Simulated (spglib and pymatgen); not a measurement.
A powder of TiAl2 is tetragonal.

Simulated powder pattern, Fe Kα, λ = 1.93735 Å (kinematic, ideal powder, no thermal factors, no anomalous dispersion; the 18 strongest lines at most, above 1 %, up to 2θ = 90°):

```csv
2θ (°),I/Imax (%)
18.46,1.3
28.79,8.1
36.94,1.7
37.43,1.6
41.72,2.4
43.78,4.2
49.95,100
51.75,1.6
57.54,15
58.76,31
66.73,1.3
70.37,1.2
76.08,1.4
81.04,1.1
86.83,20
87.87,10
```

Task: Index the lines and give the lattice centring and cell parameters.

Result: Centring I, a = b = 3.949 Å, c = 24.153 Å, α = β = γ = 90.00°. Lines: 18.46° (004), 28.79° (101), 36.94° (105), 37.43° (008), 41.72° (112), 43.78° (107), 49.95° (116), 51.75° (109), 57.54° (0 0 12), 58.76° (200), 66.73° (211), 70.37° (1 0 13), 76.08° (217), 81.04° (1 0 15), 86.83° (2 0 12), 87.87° (220). The structure behind the pattern has space group I4₁/amd, origin choice 1 (No. 141); the lines alone need not fix it.

Coordinates from mp-567705 of the Materials Project (computed, not measured). Worked out with spglib and pymatgen to 0.01 Å.
